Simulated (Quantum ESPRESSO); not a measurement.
Electric field gradients in Cs$_{2}$LiSbBr$_{6}$

```
CELL_PARAMETERS angstrom
      0.00000     5.62939     5.62939
      5.62939     0.00000     5.62939
      5.62939     5.62939     0.00000
ATOMIC_POSITIONS crystal
  Cs 0.75000 0.75000 0.75000
  Cs 0.25000 0.25000 0.25000
  Li 0.50000 0.50000 0.50000
  Sb 0.00000 0.00000 0.00000
  Br 0.74886 0.25114 0.25114
  Br 0.25114 0.74886 0.74886
  Br 0.25114 0.74886 0.25114
  Br 0.74886 0.25114 0.74886
  Br 0.25114 0.25114 0.74886
  Br 0.74886 0.74886 0.25114
```
Geometry: a computed entry of the Materials Project; it was not checked against measured cells. It is Cs2LiSbBr6 in Fm-3m; whether this form has been observed was not checked. Stability against distortions was not tested.

Principal values are ordered |Vxx| ≤ |Vyy| ≤ |Vzz|, η = (Vxx − Vyy)/Vzz, and C_Q = eQVzz/h is given by its size. Cores are frozen. Against all-electron runs on small test molecules, this scheme's |Vzz| missed by −5 % on Br. Static lattice: thermal averaging is not included.

Quadrupole moments taken as inputs (sizes, barn, from the tables of PySCF and pymatgen): ¹³³Cs 0.00343, ⁷Li 0.0401, ¹²¹Sb 0.543, ⁷⁹Br 0.313.

**Question.** What do the calculations give at each independent site (field gradients by a PBE PAW density (pw.x of a modified build of Quantum ESPRESSO, JTH datasets) with the all-electron reconstruction of Petrilli and co-workers, 20 Ha, k-mesh 4×4×4 through Γ)?

**Answer.** 
```json
[
 {"site": "Cs (atoms 1, 2)", "site symmetry": "-43m", "Vzz (10²¹ V/m²)": "0", "η_Q": "–", "∣C_Q∣ (MHz)": "0 (¹³³Cs)"},
 {"site": "Li (atom 3)", "site symmetry": "m-3m", "Vzz (10²¹ V/m²)": "0", "η_Q": "–", "∣C_Q∣ (MHz)": "0 (⁷Li)"},
 {"site": "Sb (atom 4)", "site symmetry": "m-3m", "Vzz (10²¹ V/m²)": "0", "η_Q": "–", "∣C_Q∣ (MHz)": "0 (¹²¹Sb)"},
 {"site": "Br (atoms 5, 6, 7, 8, 9, 10)", "site symmetry": "4mm", "Vzz (10²¹ V/m²)": "26.52", "η_Q": "0.00", "∣C_Q∣ (MHz)": "201 (⁷⁹Br)"}
]
```
